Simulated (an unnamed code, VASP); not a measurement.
# Cross-check of GeN between VASP and the unnamed code, part 2 of 2

Aim: how closely do two programs agree when they are given the same cell, functional and k mesh? The cell is generated by rule, not measured, and may not be a known phase. Of the first pair: The two relaxations start from unlike cells of this crystal (the structure described is the unnamed code's start), so only their ends are compared.

VASP 6.6.1 and the unnamed code.

So far: Starting point; VASP: relaxation of cell and atoms, PBEsol, pair 1; the unnamed code: relaxation of cell and atoms, PBEsol, pair 1; Differences.

## (5) VASP: relaxation of cell and atoms, PBEsol, pair 2

Level of this step: PBEsol; plane waves and PAW (Ge_d, N); invented cell (VASP).

The relaxed volume is the usual yardstick between codes: in a stiff, nearly cubic crystal its relative difference is about their pressure difference at one cell divided by the bulk modulus. Its start cell is another than that of the pair before, and may be another structure of the material.

File INCAR:

```
SYSTEM = GeN
PREC = Accurate
ENCUT = 600
EDIFF = 1E-07
NELM = 120
ISMEAR = 1
SIGMA = 0.15
LREAL = .FALSE.
ALGO = Normal
GGA = PS
NBANDS = 15
LORBIT = 11
LWAVE = .FALSE.
LCHARG = .FALSE.
ISIF = 3
IBRION = 2
NSW = 80
EDIFFG = -0.005
LASPH = .TRUE.
GGA_COMPAT = .FALSE.
NELMIN = 4
```

File POSCAR:

```
GeN
1.0
    0.0000000000      2.3632540000      2.3632540000
    2.3632540000      0.0000000000      2.3632540000
    2.3632540000      2.3632540000      0.0000000000
Ge N
1 1
Direct
    0.0000000000      0.0000000000      0.0000000000
    0.7500000000      0.7500000000      0.7500000000
```

File KPOINTS:

```
Automatic mesh
0
Gamma
16 16 16
0 0 0
```

PAW data sets: Ge_d and N (PBE family, release 64).

Started as:

```console
$ mpirun -np 1 vasp_std
```

Numbers of over 12 decimals in the logs are rounded to 6 here.

Output:

```text
[banner, memory and clock lines left out]
running    1 mpi-ranks, on    1 nodes
[...]
[... a notice as in an earlier step ...]

 LDA part: xc-table for (Slater+PW92), standard interpolation
 POSCAR, INCAR and KPOINTS ok, starting setup
[...]
entering main loop
       N       E                     dE             d eps       ncg     rms          rms(c)
DAV:   1     0.119308771825E+03    0.11931E+03   -0.10516E+04  4730   0.343E+03
DAV:   2    -0.516398009152E+00   -0.11983E+03   -0.11402E+03  4875   0.562E+02
DAV:   3    -0.135867342632E+02   -0.13070E+02   -0.12923E+02  4889   0.115E+02
DAV:   4    -0.138708146849E+02   -0.28408E+00   -0.28330E+00  5470   0.188E+01
[...]
DAV:  12    -0.125581423897E+02   -0.67397E-06   -0.41995E-06  6875   0.402E-02    0.237E-03
DAV:  13    -0.125581422692E+02    0.12043E-06   -0.42228E-07  5540   0.128E-02    0.114E-03
DAV:  14    -0.125581422129E+02    0.56333E-07   -0.12736E-08  3015   0.121E-03
   1 F= -.12558142E+02 E0= -.12557378E+02  d E =-.125581E+02
[...]
N       E                     dE             d eps       ncg     rms          rms(c)
DAV:   1    -0.125584591052E+02   -0.31684E-03   -0.41084E-03  5610   0.150E+00    0.106E-01
DAV:   2    -0.125582245347E+02    0.23457E-03   -0.35138E-04  5414   0.414E-01    0.487E-02
DAV:   3    -0.125581624676E+02    0.62067E-04   -0.64164E-05  5577   0.223E-01    0.175E-02
DAV:   4    -0.125581527803E+02    0.96872E-05   -0.91925E-06  6145   0.365E-02    0.538E-03
DAV:   5    -0.125581520782E+02    0.70216E-06   -0.19883E-06  5624   0.334E-02    0.134E-03
DAV:   6    -0.125581520985E+02   -0.20332E-07   -0.54931E-08  2658   0.611E-03
   2 F= -.12558152E+02 E0= -.12557367E+02  d E =-.988562E-05
 trial-energy change:   -0.000010  1 .order   -0.000009   -0.000025    0.000006
 step:   0.8219(harm=  0.8096)  dis= 0.00000  next Energy=   -12.558153 (dE=-0.104E-04)
 reached required accuracy - stopping structural energy minimisation
```

From OUTCAR (step 5):

```text
  Total        0.0043483      0.0043483      0.0043483      0.0000000      0.0000000      0.0000000
  in kB        0.2642713      0.2642713      0.2642713      0.0000000      0.0000000      0.0000000
  external PRESSURE =       0.2642713 kB  Pullay stress =       0.0000000 kB

 POSITION                                       TOTAL-FORCE (eV/Angst)
 -----------------------------------------------------------------------------------
      4.72440      4.72440      4.72440        -0.000000     -0.000000     -0.000000
      3.54330      3.54330      3.54330         0.000000      0.000000      0.000000
 -----------------------------------------------------------------------------------
    total drift:                                0.000001      0.000001      0.000001

  FREE ENERGIE OF THE ION-ELECTRON SYSTEM (eV)
  ---------------------------------------------------
  free  energy   TOTEN  =       -12.5581520985 eV

  energy  without entropy=      -12.5557973100  energy(sigma->0) =      -12.55736717

[... 1 part as in an earlier step ...]

[... 3 further parts left out ...]
[key lines of the parts left out:]
E-fermi :   7.5816
```

## (6) the unnamed code: relaxation of cell and atoms, PBEsol, pair 2

The same cell, functional, mesh and smearing now go to the unnamed code, which takes its cutoff from its data sets.

The cell is taken from a series of runs on this material, whose earlier steps may have relaxed, scaled, displaced or heated it; both programs get it as it stands.

File input.yaml:

```yaml
crystal:
  lattice:
    - [0.0, 2.3632537475, 2.3632537475]
    - [2.3632537475, 0.0, 2.3632537475]
    - [2.3632537475, 2.3632537475, 0.0]
  atoms:
    - { symbol: Ge, position: [0.0, 0.0, 0.0] }
    - { symbol: "N", position: [0.75, 0.75, 0.75] }
kpoints:
  mp_grid: { grid: [16, 16, 16] }
hamiltonian:
  xc: pbesol
scf:
  occupations: { method: methfessel_paxton, width: 0.15 }
output:
  forces: true
  stress: true
  eigenvalues: true
relax:
  adjacent_minimum: "off"
  f_tol: 0.001
  max_steps: 60
  cell: { stress_tol: 0.01 }
```

Started as:

```console
$ dft run input.yaml --threads 4 --pin off --max-ram 8192MiB --backend cpu --events-out ev --progress --plain --runs-dir out
```

Output:

```text
[...]
Crystal: 2 atoms, lattice volume = 26.397 Å³
Basis set: ecut = 420 eV, 531 PW (Γ), exchange–correlation on 48×48×48 points (8 copies of the dense FFT grid, shifted against one another)
Bands: 14, of which v1, the nominal top of the filled ones, is band 10 counted from 1 (9 counted from 0)
Symmetry: 24 space group operations
[...]
k-points: 145 of 4096 (time reversal used)
[...]
k-point 144: bands = [... 6 lower, 1.0664, 4.2605, 4.3684, 13.2426, 13.4699, 15.5883, 18.0863, 19.6333]
--- Relaxed structure (2 steps of the walk, 2 accepted, 1 SCFs on fresh bases) ---
[...]
cell:  # Å, volume = 26.3992 Å³
    - [0.0, 2.363308, 2.363308]
    - [2.363308, 0, 2.363308]
    - [2.363308, 2.363308, 0]
  atoms:
    - { symbol: Ge, position: [0, 0, 0] }
    - { symbol: N, position: [0.75, 0.75, 0.75] }
[key lines of the parts left out:]
SCF converged after 4 iterations
Free energy (F): -4630.980948 eV
Fermi energy:    11.447758 eV
P = ⅓ Tr σ = 0.0076 GPa (0.076 kbar)
```

Run time: 3.3 s. Hardware: 4 threads of Arm Neoverse V2, shared host; peak memory 0.38 GiB.

## (7) Comparison

Compared:

| quantity | unnamed code | VASP | difference |
| --- | --- | --- | --- |
| volume (Å³) | 26.40 | 26.36 | +0.14 % |
| edge a after relaxation, in the typed setting (Å) | 3.342 | 3.341 | +0.04 % |

## (8) Outcome

| Item | Value |
| --- | --- |
| difference in volume (relaxation of cell and atoms, PBEsol, pair 1) | 0.063 % |
| difference in volume (relaxation of cell and atoms, PBEsol, pair 2) | 0.14 % |

The difference in volume is 0.14 % (relaxation of cell and atoms, PBEsol, pair 2), within the 1.2 % picked in this series as the mark of a large difference, as far as the stopping tolerances let one tell. 1 further pair of this series is not shown here. Such differences can come from data sets, numerical settings and the points named under the comparisons, not from the functional's error against experiment.

[Lines on the potential files, build, host, timing and source positions are cut from VASP's logs without a mark.]

[Logs are printed without paths, hosts, clocks, repeated set-up lines and the standing remarks that a program may print on its own settings, such as how far it seeks lower states.]

[Hosts, paths, dates, database ids (printed as entryN), source tags and the programs' standing remarks are cut or masked in the printed files.]

[VASP runs that did not converge can be left out without a line of their own.]
